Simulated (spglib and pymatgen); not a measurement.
A powder of TbMg$_{3}$ is cubic.

Simulated powder pattern, Cu Kα, λ = 1.54184 Å (kinematic, ideal powder, no thermal factors, no anomalous dispersion; the 18 strongest lines at most, above 1 %, up to 2θ = 90°):

| 2θ (°) | I/Imax (%) |
|---|---|
| 21.11 | 72 |
| 24.42 | 38 |
| 34.81 | 100 |
| 41.07 | 41 |
| 42.98 | 12 |
| 50.05 | 18 |
| 54.90 | 17 |
| 56.45 | 16 |
| 62.41 | 36 |
| 66.67 | 13 |
| 73.49 | 11 |
| 77.46 | 13 |
| 78.77 | 7.8 |
| 83.96 | 15 |
| 87.81 | 4.9 |
| 89.10 | 4.8 |

Task: Assign Miller indices and find the cell.

Result: With 1/d² = (h² + k² + l²)/a², the values of sin²θ stand in the ratios 3 : 4 : 8 : 11 : 12 : 16 : 19 : 20 : 24 : 27 : 32 : 35 : 36 : 40 : 43 : 44. Centring F, a = b = c = 7.2896 Å, α = β = γ = 90.00°. Lines: 21.11° (111), 24.42° (200), 34.81° (220), 41.07° (311), 42.98° (222), 50.05° (400), 54.90° (331), 56.45° (420), 62.41° (422), 66.67° (511)+(333), 73.49° (440), 77.46° (531), 78.77° (442)+(600), 83.96° (620), 87.81° (533), 89.10° (622). The structure behind the pattern has space group Fm-3m (No. 225); the lines alone need not fix it.

Structure: Materials Project mp-7381, relaxed with DFT. By spglib and pymatgen, symprec 0.01 Å.
